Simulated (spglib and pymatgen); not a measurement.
An unreduced description of a crystal follows.

```
Cs2Sb
1.0
  -15.74873     4.11678     6.60456
   -7.53596    -8.38112    -6.46201
  -11.76035     1.95552    11.17859
Cs Sb
16 8
Direct
  0.49510   0.11415   0.46980
  0.18320   0.42605   0.28170
  0.92263   0.68662   0.34177
  0.82829   0.78096   0.18374
  0.85001   0.25924   0.65032
  0.17539   0.43386   0.52313
  0.17539   0.93386   0.13845
  0.18320   0.92605   0.36426
  0.75567   0.35358   0.49229
  0.75567   0.85358   0.00873
  0.92263   0.18662   0.82533
  0.85001   0.75924   0.66202
  0.50291   0.60634   0.31093
  0.49510   0.61415   0.55236
  0.50291   0.10634   0.69561
  0.82829   0.28096   0.17204
  0.52584   0.08341   0.89698
  0.15246   0.45679   0.77036
  0.49902   0.11023   0.10227
  0.52584   0.58341   0.06370
  0.17928   0.42997   0.92201
  0.15246   0.95679   0.93708
  0.49902   0.61023   0.91205
  0.17928   0.92997   0.73179
```

Find the space group, the conventional cell and the occupied Wyckoff positions.

Orthorhombic, point group mmm, Pearson symbol oP24; the primitive cell holds 24 atoms. Sites, in one of the equivalent choices of origin:

Space group Pnma (No. 62); a = 16.3429 Å, b = 6.4420 Å, c = 11.2824 Å, α = 90.00°, β = 90.00°, γ = 90.00°

```
atom  site  symmetry       x       y       z
----  ----  --------  ------  ------  ------
Cs      4c       .m.  0.2441  0.2500  0.2391
Cs      4c       .m.  0.2087  0.7500  0.4060
Cs      4c       .m.  0.0577  0.2500  0.9138
Cs      4c       .m.  0.4918  0.2500  0.1665
Sb      4c       .m.  0.1549  0.2500  0.5901
Sb      4c       .m.  0.1666  0.7500  0.0633
```

Coordinates from mp-1191118 of the Materials Project (computed, not measured). By spglib and pymatgen, symprec 0.01 Å.
